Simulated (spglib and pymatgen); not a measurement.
**PrAlRh in Pnma**

Space group Pnma (No. 62); a = 7.0729 Å, b = 4.2675 Å, c = 8.1820 Å, α = β = γ = 90.00°

```csv
atom,site,symmetry,x,y,z
Pr,4c,.m.,0.0385,0.2500,0.6810
Al,4c,.m.,0.1313,0.2500,0.0584
Rh,4c,.m.,0.2732,0.2500,0.3850
```

The cell is strained by +2 % along [111]; perpendicular directions and fractional coordinates are kept.

Give the symmetry of the changed crystal and its independent sites.

Triclinic, point group -1 (order 2, from 8), Pearson symbol aP12. Geometry alone; nothing is said of energy. Sites in one of the equivalent settings:

Space group P-1 (No. 2); a = 4.279 Å, b = 7.126 Å, c = 8.263 Å, α = 89.03°, β = 89.41°, γ = 89.49°

| atom | site | symmetry | x | y | z |
|---|---|---|---|---|---|
| Pr | 2i | 1 | 0.7500 | 0.4615 | 0.1810 |
| Pr | 2i | 1 | 0.2500 | 0.0385 | 0.6810 |
| Al | 2i | 1 | 0.2500 | 0.6313 | 0.4416 |
| Al | 2i | 1 | 0.2500 | 0.1313 | 0.0584 |
| Rh | 2i | 1 | 0.2500 | 0.7732 | 0.1150 |
| Rh | 2i | 1 | 0.2500 | 0.2732 | 0.3850 |

Coordinates from mp-1209554 of the Materials Project (computed, not measured). By spglib and pymatgen, symprec 0.01 Å.
